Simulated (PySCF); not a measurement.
Gas-phase reaction: Ge(OH)4 + 4 H2 = GeH4 + 4 H2O

Method: PySCF energies plus ideal-gas RRHO corrections (1 bar). † marks an energy on the PBE0/def2-TZVP geometry and frequencies; other levels use their own. 6-31G* has spherical d functions here. All species are closed-shell singlets. B3LYP is the form with VWN-RPA correlation. Ge: all electrons, no relativistic terms. Ge(OH)4: computed as isolated molecules; such fragments, hydroxides, amides, oligomers or adducts are transient or little studied in the gas. The harmonic model lacks anharmonicity and excited electronic states, which grow with temperature; levels with a mode under 35 cm⁻¹ are left out. Internal rotation in Ge(OH)4 is treated as a harmonic vibration of one conformer, which makes the entropy rough.

ΔH° and ΔS° at 298 K: B3LYP/6-31G* 184 kJ, 100 J/K; B3LYP/def2-TZVP† 130 kJ, 98 J/K; BLYP/def2-TZVP† 137 kJ, 98 J/K; HF/6-31G* 112 kJ, 104 J/K; HF/def2-TZVP† 123 kJ, 98 J/K.

Task: With the heat capacities included, give log10 K (1 bar) at 800, 1400, 1600, 2000, 2500 K from B3LYP/6-31G*, B3LYP/def2-TZVP†, BLYP/def2-TZVP†, HF/6-31G*, HF/def2-TZVP†.

Result: 
```
T (K)  B3LYP/6-31G*  B3LYP/def2-TZVP†  BLYP/def2-TZVP†  HF/6-31G*  HF/def2-TZVP†
-----  ------------  ----------------  ---------------  ---------  -------------
800            -7.9              -4.5             -5.0       -3.0           -4.1
1400           -3.9              -2.0             -2.3       -1.0           -1.7
1600           -3.3              -1.6             -1.9       -0.8           -1.4
2000           -2.5              -1.2             -1.4       -0.5           -1.0
2500           -1.9              -0.9             -1.1       -0.3           -0.8
```
